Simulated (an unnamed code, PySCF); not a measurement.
Species: BeF, charge 0, multiplicity 2. 
Geometry from a B3LYP-D3(BJ)/def2-TZVP (unnamed code) optimisation:
```
Be
F 1 1.3730
```
Charge 0, spin multiplicity 2.

Quantity: vertical ionisation energy (to the singlet state of charge +1; each state is the SCF solution reached for its spin), in eV. Conventions: valence correlation only, UHF/UKS for unpaired electrons, spin-orbit terms neglected. Non-relativistic. CBS marks a two-point X^-3 extrapolation of the correlation energy; Hartree-Fock from the larger set.

| level | program | vertical ionisation energy (eV) |
|---|---|---|
| HF/def2-SVPD | unnamed code | 9.04 |
| SVWN5/def2-TZVPD | unnamed code | 9.12 |
| PBE0/def2-TZVPD | unnamed code | 9.25 |
| M06-2X/def2-TZVPD | PySCF | 9.17 |

Q: What does CCSD(T)/CBS(def2-TZVPPD,def2-QZVPPD) (unnamed code) give?

A: 9.05 eV
